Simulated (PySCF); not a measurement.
AlCl₂, SMILES [Cl][Al+][Cl], charge +1. The structure is a stationary point at ωB97X-D3(BJ)/def2-TZVP. The multiplicity is an assumed one; other spin states were not compared. The isomer is the one that the SMILES or the coordinates give; other isomers of the formula were not compared.

TDDFT-M06-2X/def2-SVPD (PySCF) puts the lowest singlet excitations at 5.59, 5.59, 6.12, 6.12, 7.22, 7.38 eV.

### Question
What are the lowest excitation roots from PySCF with ADC(2)/aug-cc-pVDZ? (The exact figures need the calculation; the answer reports its results.)

### Answer
6.14, 6.14, 6.69, 6.69, 7.79, 7.85 eV. S1 differs by 0.55 eV (second minus first; roots are paired by order, and the bases may differ).
